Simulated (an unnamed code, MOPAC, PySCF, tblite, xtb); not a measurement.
Potential energy surface of H2B, doublet: map of symmetric stretch and bend. Scanned: B-H bond length and H-B-H angle.

- GFN2-xTB, 300 K electronic temperature (tblite)
- UHF/def2-SVP (PySCF)
- FCI/cc-pVDZ = full CI/cc-pVDZ, frozen core (unnamed code)
- UHF/cc-pVDZ (unnamed code)
- MP2/cc-pVDZ = MP2 on UHF/cc-pVDZ, frozen core (unnamed code)
- CCSD/cc-pVDZ = unnamed code with CCSD on UHF/cc-pVDZ, frozen core
- CCSD(T)/cc-pVDZ = CCSD(T) on UHF/cc-pVDZ, frozen core (unnamed code)
- CASSCF(5,6)/cc-pVDZ (unnamed code)
- MRCISD+Q/cc-pVDZ = FIC MRCISD+Q on CASSCF(5,6)/cc-pVDZ, frozen core (unnamed code)
- NEVPT2/cc-pVDZ = SC NEVPT2 on CASSCF(5,6)/cc-pVDZ, frozen core (unnamed code)
- NEVPT4(SD)/cc-pVDZ = FIC NEVPT4(SD) on CASSCF(5,6)/cc-pVDZ, frozen core run with the unnamed code
- CCSDT/cc-pVDZ = CCSDT on UHF/cc-pVDZ, frozen core (unnamed code)
- CCSDT(Q)/cc-pVDZ = CCSDT(Q) on UHF/cc-pVDZ, frozen core in the unnamed code
- UKS-PBE/cc-pVDZ = unrestricted PBE/cc-pVDZ run with the unnamed code
- UKS-CAM-B3LYP/cc-pVDZ = unnamed code with unrestricted CAM-B3LYP/cc-pVDZ
- PM7, unrestricted, heats of formation (MOPAC)
- AM1, unrestricted, heats of formation (MOPAC)
- GFN1-xTB (xtb)
- UKS-B3LYP/6-31G* = unrestricted B3LYP/6-31G*, spherical d (PySCF 2.14.0)
- UKS-LDA (SVWN5)/6-31G* = unrestricted LDA (SVWN5)/6-31G*, spherical d (PySCF)
- UHF/6-31G* = unrestricted Hartree-Fock/6-31G*, spherical d (PySCF 2.14.0)
- UMP2/6-31G* = unrestricted MP2 (frozen core)/6-31G*, spherical d in PySCF

Energies in mEh at chosen points (x: B-H bond length (Å); y: H-B-H angle (°)), relative to x = 1.18, y = 129.55:

```
method                  (1.26, 168.31)  (1.61, 151.21)  (1.18, 110.31)  (1.18, 79.27)  (1.38, 161.23)  (1.61, 180)  (1.26, 79.27)
----------------------  --------------  --------------  --------------  -------------  --------------  -----------  -------------
GFN2-xTB                          16.9            91.4             3.4           38.3            38.7        101.8           40.5
UHF                               19.9           103.0             5.4           48.2            40.7        118.8           47.9
FCI/cc-pVDZ                       16.0            85.6             5.5           46.3            33.4        103.1           43.5
UHF/cc-pVDZ                       20.1           101.8             5.4           48.6            40.8        119.3           48.0
MP2/cc-pVDZ                       17.7            94.2             5.5           46.8            37.0        114.5           45.1
CCSD/cc-pVDZ                      16.2            87.5             5.6           46.6            34.1        104.8           44.0
CCSD(T)/cc-pVDZ                   16.1            86.3             5.5           46.4            33.6        103.7           43.6
CASSCF(5,6)/cc-pVDZ               14.9            75.8             4.8           43.9            29.6         93.9           39.9
MRCISD+Q/cc-pVDZ                  15.9            85.9             5.7           46.6            33.5        103.4           43.8
NEVPT2/cc-pVDZ                    15.2            83.1             5.5           45.7            32.5        100.0           42.5
NEVPT4(SD)/cc-pVDZ                15.7            85.4             5.7           46.6            33.3        102.7           43.7
CCSDT/cc-pVDZ                     16.0            85.7             5.5           46.3            33.5        103.2           43.5
CCSDT(Q)/cc-pVDZ                  16.0            85.6             5.5           46.3            33.5        103.1           43.5
UKS-PBE/cc-pVDZ                   11.7            79.9             5.4           43.2            28.7         95.0           40.0
UKS-CAM-B3LYP/cc-pVDZ             14.3            89.9             5.8           45.6            33.7        106.2           43.9
PM7                                6.0           121.1             3.1            5.4            36.6        121.0           10.0
AM1                               26.9           101.2             5.7           49.4            41.4        102.9           48.8
GFN1-xTB                          25.5            82.2             0.9           36.1            43.3        113.0           35.1
UKS-B3LYP/6-31G*                  17.4            92.9             5.0           45.3            37.7        110.6           44.8
UKS-LDA (SVWN5)/6-31G*            13.0            82.5             4.9           42.3            30.8         97.9           40.1
UHF/6-31G*                        23.2           107.7             4.8           48.5            45.3        125.6           49.4
UMP2/6-31G*                       20.9           100.8             5.2           47.6            41.9        121.6           47.8
```
